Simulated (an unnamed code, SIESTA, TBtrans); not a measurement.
# Tunnelling through oligophenyldiamines between adatoms on two Au(111) faces, 3 x 3 cell: a fit and a prediction

The table gives the conductance of members of one series, with one more withheld. Fit G = G_c exp(−β n) to the rows shown, and predict the conductance at n = 4.

How it was computed: SIESTA 5.4.2 with TranSIESTA and TBtrans: numerical atomic orbitals, PseudoDojo norm-conserving files converted to PSML, energy shift 0.01 Ry unless named, half-infinite leads by self-energies, 300 K. The conductance is the thermal mean of T(E) in units of G0 = 2e²/h for one cell. Level: PBE, DZP, Hamiltonian from a periodic run; geometries as built. T(E) is on a 4x4 transverse mesh.

What came out:

```
n (rings)    G (G0)    ln G
        1   0.04287  −3.150
        2  0.005461  −5.210
        3  7.733e−4  −7.165
```

**Answer.** Least squares on ln G over 3 rows: Σn = 6, Σn² = 14, Σ ln G = −15.524, Σ n ln G = −35.064. The slope is (3 × −35.064 − 6 × −15.524) / (3 × 14 − 6²) = −2.008, so β = 2.008 per ring, and ln G_c = −1.160. The rows lie within a factor of 1.04 of the line. At n = 4 the fit gives exp(−1.160 − 2.008 × 4) = 1.02e−4 G0. The run that was withheld gave 7.32e−5 G0, so the prediction is 39 % high, more than the scatter of the other rows. With the withheld row in place the slopes between neighbours are 2.06, 1.95, 2.36 per ring; the runs don't show why they differ.

**Limits.** Semilocal functionals place molecular levels too near the Fermi level. One rule built the contacts, but tilt, ring twist and the anchors' sides can differ between members. This form is given only to series whose shown rows lie within a factor of 1.65 of a line, with slopes between neighbours within a factor of 1.6 and one mesh throughout; the size of the miss is not tested. Of the 143 sessions of this class, the number left out whole is 57, for an early edition of the runs, faulty files, no convergence, a gapped lead or one at a band edge, G over 15 % from T(E_F), a Fermi level near vacuum, forces over 9 eV/Å or a relaxation far from its end, over 0.1 electron out of balance, couplings past the next layer or a poor join to the electrodes, a rerun that disagreed, or no guest.

Measured cost of this study's runs, whether or not they are used above (PBE, k-mesh 4×4×2, basis DZP, transverse mesh 4×4), all on 8 MPI ranks of Arm Neoverse N1, shared host:

| program | run | formula | atoms | runs | wall time |
| --- | --- | --- | --- | --- | --- |
| SIESTA | SCF | Au | 27 | 4 | 3.2 to 3.9 min each |
| SIESTA | SCF | H4Au37C3N | 90 | 1 | 43 min |
| SIESTA | SCF | H6Au37C6N | 100 | 1 | 46 min |
| SIESTA | SCF | H8Au37C9N | 110 | 1 | 52 min |
| SIESTA | SCF | H10Au37C12N | 120 | 1 | 61 min |

Each time is that of one step. Some steps read the files of earlier runs, which need not all be listed here.

[Logs are printed without paths, hosts, clocks, repeated set-up lines and the standing remarks that a program may print on its own settings, such as how far it seeks lower states.]
